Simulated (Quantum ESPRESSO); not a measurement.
# Work function of bcc Li face by face (PBEsol, Quantum ESPRESSO)

Does the work function of Li follow how densely a face is packed?

All values are computed: Quantum ESPRESSO 7.5, PBEsol, plane waves, scalar-relativistic unless marked; slabs or sheets with vacuum, the vacuum level from the planar mean of the electrostatic potential.

| face | atoms in the slab | top-layer atoms per Å² | work function (eV) |
| --- | --- | --- | --- |
| (210) | 12 | 0.036 | 3.00 |
| (111) | 18 | 0.047 | 2.90 |
| (211) | 12 | 0.066 | 2.99 |
| (100) | 8 | 0.081 | 2.97 |
| (110) | 6 | 0.115 | 3.17 |

The densest face listed is +0.17 eV against the most open one. The two ends fit Smoluchowski's order, but the faces between don't rise in step with packing, so thin-slab scatter or the band structure matters as much.

The slabs are 1×1 cuts on the parent's lattice, 8.2 to 17.0 Å between the outer relaxed layers.

Measured cost of this study's runs, whether or not they are used above (PBEsol, Li, cutoff 544.2 eV), on shared hosts:

| program | run | atoms | k-mesh | hardware | runs | wall time |
| --- | --- | --- | --- | --- | --- | --- |
| Quantum ESPRESSO's pw.x | relaxation of atoms | 12 | 8×4×1 | 8 MPI ranks of Arm Neoverse V2 | 1 | 8.5 min |
| Quantum ESPRESSO's pw.x | SCF | 12 | 10×6×1 | 8 MPI ranks of Arm Neoverse V2 | 1 | 50 s |
| Quantum ESPRESSO's pp.x and average.x | post-processing | 12 | 10×6×1 | 1 thread of Arm Neoverse V2 | 1 | 1.7 s |
| Quantum ESPRESSO's pw.x | relaxation of atoms | 18 | 6×6×1 | 4 MPI ranks of Intel Xeon Platinum 8488C (Sapphire Rapids) | 1 | 14 min |
| Quantum ESPRESSO's pw.x | SCF | 12 to 18 | 12×12×1 to 20×20×1 | 4 MPI ranks of Intel Xeon Platinum 8488C (Sapphire Rapids) | 2 | 2.9 to 15 min each |
| Quantum ESPRESSO's pp.x and average.x | post-processing | 12 to 18 | 12×12×1 to 20×20×1 | 1 thread of Intel Xeon Platinum 8488C (Sapphire Rapids) | 2 | 3.5 to 4.7 s each |
| Quantum ESPRESSO's pw.x | relaxation of atoms (stopped at its time limit) | 12 | 16×16×1 | 4 MPI ranks of Intel Xeon Platinum 8488C (Sapphire Rapids) | 1 | 26 min |
| Quantum ESPRESSO's pw.x | relaxation of atoms | 6 to 8 | 8×8×1 to 16×16×1 | 4 MPI ranks of Arm Neoverse V1 | 2 | 2.2 to 31 min each |
| Quantum ESPRESSO's pw.x | SCF | 6 to 8 | 10×10×1 to 20×20×1 | 4 MPI ranks of Arm Neoverse V1 | 2 | 42 s to 3.1 min each |
| Quantum ESPRESSO's pp.x and average.x | post-processing | 6 to 8 | 10×10×1 to 20×20×1 | 1 thread of Arm Neoverse V1 | 2 | 1.5 s each |

Each time is that of one step. Some steps read the files of earlier runs, which need not all be listed here.
